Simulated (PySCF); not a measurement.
CH₄Cl₂FNSi, SMILES N[Si](Cl)(Cl)CF.

The structure is a stationary point at B3LYP-D3(BJ)/def2-SVP. The structure was generated by enumeration, and PubChem lists no compound with its InChIKey, so it may never have been made. The values are those of a single conformer.

Calculation: TDA-B3LYP/def2-SVPD (PySCF).

Vertical excitations. The molecule is in vacuum.

**Question.** List the lowest excited states. (Estimate from the structure and the level; the computed values follow.)

**Answer.** 
| state | energy (eV) | λ (nm) | f | main pairs |
|---|---|---|---|---|
| S1 | 6.73 | 184 | 0.032 | HOMO→LUMO 96 % |
| S2 | 7.10 | 175 | 0.005 | HOMO→LUMO+1 55 %, HOMO→LUMO+2 42 % |
| S3 | 7.47 | 166 | 0.036 | HOMO→LUMO+2 39 %, HOMO→LUMO+1 30 %, HOMO−1→LUMO 25 % |
| S4 | 7.50 | 165 | 0.079 | HOMO−1→LUMO 69 %, HOMO→LUMO+2 11 % |
| S5 | 7.73 | 160 | 0.054 | HOMO−2→LUMO 61 %, HOMO−1→LUMO+1 16 % |
| S6 | 7.83 | 158 | 0.046 | HOMO−1→LUMO+1 75 %, HOMO−2→LUMO 15 % |
| S7 | 7.93 | 156 | 0.039 | HOMO−1→LUMO+2 53 %, HOMO−3→LUMO 28 %, HOMO−2→LUMO 11 % |
| S8 | 8.04 | 154 | 0.009 | HOMO→LUMO+3 46 %, HOMO−3→LUMO 27 %, HOMO−1→LUMO+2 15 % |
| S9 | 8.07 | 154 | 0.015 | HOMO→LUMO+3 44 %, HOMO−3→LUMO 27 %, HOMO−1→LUMO+2 11 % |
| S10 | 8.20 | 151 | 0.026 | HOMO−2→LUMO+1 73 % |
| T1 | 6.34 | 196 | 0 | HOMO→LUMO 89 % |
| T2 | 6.88 | 180 | 0 | HOMO→LUMO+1 92 % |
| T3 | 6.99 | 177 | 0 | HOMO→LUMO+2 83 % |
| T4 | 7.21 | 172 | 0 | HOMO−1→LUMO 68 %, HOMO−1→LUMO+2 15 % |
Triplets are in the Tamm–Dancoff approximation.
